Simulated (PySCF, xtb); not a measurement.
BeF, SMILES [F][Be+], charge +1.

GFN2-xTB run with xtb at its own geometry gives an orbital gap of 4.43 eV.

The structure is a stationary point at PBE0-D3(BJ)/def2-TZVPD. The multiplicity is an assumed one; other spin states were not compared.

What does B3LYP/def2-TZVPD run with PySCF give? (An estimate is asked for; the answer gives what the named calculation found.)

gap 7.36 eV (levels -19.12 and -11.75 eV).
